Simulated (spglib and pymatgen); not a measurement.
Total pair distribution g(r) of the ideal crystal, all pairs weighted alike, broadened by a Gaussian of σ = 0.08 Å:

```csv
r (Å),g(r)
2.2,0.00
2.3,0.06
2.4,0.96
2.5,3.83
2.6,4.54
2.7,2.74
2.8,1.26
2.9,0.73
3.0,1.22
3.1,0.82
3.2,1.13
3.3,1.85
3.4,0.87
3.5,0.10
3.6,0.00
3.7,0.00
3.8,0.00
3.9,0.06
4.0,0.48
4.1,1.41
4.2,1.31
4.3,0.51
4.4,1.49
4.5,2.89
4.6,1.61
4.7,0.50
4.8,0.79
4.9,1.09
5.0,1.15
5.1,1.34
5.2,1.53
5.3,0.91
5.4,0.24
5.5,0.49
5.6,0.71
5.7,0.81
5.8,1.52
5.9,1.12
6.0,1.01
```

**Question.** To which candidate does the pair distribution belong?
A. Nd(CuGe)2, I4/mmm (No. 139), a = b = 4.1374 Å, c = 10.1656 Å, α = β = γ = 90.00°
B. MnGeO3, R-3, hexagonal axes (No. 148), a = b = 5.0185 Å, c = 14.3392 Å, α = β = 90.00°, γ = 120.00°
C. Nd(MnGe)6, P6/mmm (No. 191), a = b = 5.2270 Å, c = 8.1780 Å, α = β = 90.00°, γ = 120.00°
D. NdCuGe, P-6m2 (No. 187), a = b = 4.1712 Å, c = 4.1590 Å, α = β = 90.00°, γ = 120.00°

**Answer.** C, Nd(MnGe)6, P6/mmm (No. 191), a = b = 5.2270 Å, c = 8.1780 Å, α = β = 90.00°, γ = 120.00°

Other candidates: MnGeO3, DFT-relaxed, Materials Project mp-20798; NdCuGe, DFT-relaxed, Materials Project mp-1220173; Nd(CuGe)2, DFT-relaxed, Materials Project mp-3177.

Coordinates from mp-1104674 of the Materials Project (computed, not measured). (spglib and pymatgen; tolerance 0.01 Å.)
